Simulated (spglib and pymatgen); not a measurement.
# NaLa2IrO6 in P2₁/c

Space group P2₁/c (No. 14); a = 5.631 Å, b = 6.021 Å, c = 9.820 Å, α = 90.00°, β = 124.28°, γ = 90.00°

```json
[
 {"atom": "Na", "site": "2a", "symmetry": "-1", "x": "0.0000", "y": "0.0000", "z": "0.0000"},
 {"atom": "La", "site": "4e", "symmetry": "1", "x": "0.2287", "y": "0.5693", "z": "0.2465"},
 {"atom": "Ir", "site": "2d", "symmetry": "-1", "x": "0.5000", "y": "0.0000", "z": "0.5000"},
 {"atom": "O", "site": "4e", "symmetry": "1", "x": "0.2717", "y": "0.2792", "z": "0.4353"},
 {"atom": "O", "site": "4e", "symmetry": "1", "x": "0.6185", "y": "0.4533", "z": "0.2324"},
 {"atom": "O", "site": "4e", "symmetry": "1", "x": "0.8448", "y": "0.3264", "z": "0.0512"}
]
```

### Question
How many optical modes are there at Γ, of which symmetry, and which show in IR and Raman spectra?

### Answer
Point group 2/m, 20 atoms in the primitive cell, 60 modes. Γ = 12Ag + 12Bg + 18Au + 18Bu. Acoustic: Au + 2Bu. IR active: 17Au + 16Bu. Raman active: 12Ag + 12Bg. Silent: none. (Labels as in phonopy's character tables, standard setting.)

Coordinates from mp-11914 of the Materials Project (computed, not measured). (spglib and pymatgen; tolerance 0.01 Å.)
